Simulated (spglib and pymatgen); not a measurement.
Nd2SeO2 structure problem

```
Nd2SeO2
1.0
    4.00093     0.00000     0.00000
   -2.00046     3.46491     0.00000
    0.00000     0.00000     7.03824
Nd Se O
2 1 2
Direct
  0.66667   0.33333   0.71152
  0.33333   0.66667   0.28848
  0.00000   0.00000   0.00000
  0.66667   0.33333   0.37439
  0.33333   0.66667   0.62561
```

Task: Compute the reciprocal basis b1, b2, b3 (a_i·b_j = 2π δ_ij).

Result: rows in 1/Å:
```
1.5704  0.9067  0.0000
0.0000  1.8134  0.0000
0.0000  0.0000  0.8927
```

Zone volume 2.542 Å⁻³.

Task: How many irreducible k-points remain of a Γ-centred 7×7×3 mesh, with time reversal?

Result: 20 of 147.

The structure is the DFT-relaxed one (GGA, GGA+U or r2SCAN) of Materials Project entry mp-13971. Worked out with spglib and pymatgen to 0.01 Å.
